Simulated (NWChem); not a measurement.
|  | SMILES | formula | geometry optimised at |
|---|---|---|---|
| A | [OH][GeH2][C](=O)O | CH4GeO3 | B3LYP/6-31G* (spherical d) |
| B | Cl/C=C\I | C2H2ClI | PBE0/def2-SVP |
| C | [SnH2]([CH3])[CH3] | C2H8Sn | PBE0/def2-SVP |
| D | C[O][SnH]([F])[F] | CH4F2OSn | PBE0/def2-SVP |

Problem. Rank by dipole moment, lowest first, as NWChem gives it at B3LYP/def2-SVP; def2 core potentials past Kr. Flexible species stand in one conformer each, which need not be the lowest.

Solution. C (0.80 D), B (1.36 D), D (1.98 D), A (2.46 D)
